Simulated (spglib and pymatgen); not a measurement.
## Rb$_{2}$LiSbF$_{6}$ in Fm-3m

Space group Fm-3m (No. 225); a = b = c = 8.757 Å, α = β = γ = 90.00°

```tsv
atom	site	symmetry	x	y	z
Rb	8c	-43m	0.2500	0.2500	0.2500
Li	4b	m-3m	0.5000	0.5000	0.5000
Sb	4a	m-3m	0.0000	0.0000	0.0000
F	24e	4m.m	0.0000	0.0000	0.2531
```

Q: Expand the sites to the full conventional cell.

A: 40 atoms, in fractional coordinates:

| atom | x | y | z |
|---|---|---|---|
| Rb | 0.2500 | 0.2500 | 0.2500 |
| Rb | 0.2500 | 0.2500 | 0.7500 |
| Rb | 0.2500 | 0.7500 | 0.2500 |
| Rb | 0.2500 | 0.7500 | 0.7500 |
| Rb | 0.7500 | 0.2500 | 0.2500 |
| Rb | 0.7500 | 0.2500 | 0.7500 |
| Rb | 0.7500 | 0.7500 | 0.2500 |
| Rb | 0.7500 | 0.7500 | 0.7500 |
| Li | 0.0000 | 0.0000 | 0.5000 |
| Li | 0.0000 | 0.5000 | 0.0000 |
| Li | 0.5000 | 0.0000 | 0.0000 |
| Li | 0.5000 | 0.5000 | 0.5000 |
| Sb | 0.0000 | 0.0000 | 0.0000 |
| Sb | 0.0000 | 0.5000 | 0.5000 |
| Sb | 0.5000 | 0.0000 | 0.5000 |
| Sb | 0.5000 | 0.5000 | 0.0000 |
| F | 0.0000 | 0.0000 | 0.2531 |
| F | 0.0000 | 0.0000 | 0.7469 |
| F | 0.0000 | 0.2469 | 0.5000 |
| F | 0.0000 | 0.2531 | 0.0000 |
| F | 0.0000 | 0.5000 | 0.2469 |
| F | 0.0000 | 0.5000 | 0.7531 |
| F | 0.0000 | 0.7469 | 0.0000 |
| F | 0.0000 | 0.7531 | 0.5000 |
| F | 0.2469 | 0.0000 | 0.5000 |
| F | 0.2469 | 0.5000 | 0.0000 |
| F | 0.2531 | 0.0000 | 0.0000 |
| F | 0.2531 | 0.5000 | 0.5000 |
| F | 0.5000 | 0.0000 | 0.2469 |
| F | 0.5000 | 0.0000 | 0.7531 |
| F | 0.5000 | 0.2469 | 0.0000 |
| F | 0.5000 | 0.2531 | 0.5000 |
| F | 0.5000 | 0.5000 | 0.2531 |
| F | 0.5000 | 0.5000 | 0.7469 |
| F | 0.5000 | 0.7469 | 0.5000 |
| F | 0.5000 | 0.7531 | 0.0000 |
| F | 0.7469 | 0.0000 | 0.0000 |
| F | 0.7469 | 0.5000 | 0.5000 |
| F | 0.7531 | 0.0000 | 0.5000 |
| F | 0.7531 | 0.5000 | 0.0000 |

The structure is the DFT-relaxed one (GGA, GGA+U or r2SCAN) of Materials Project entry mp-1110651. Analysis: spglib and pymatgen, 0.01 Å.
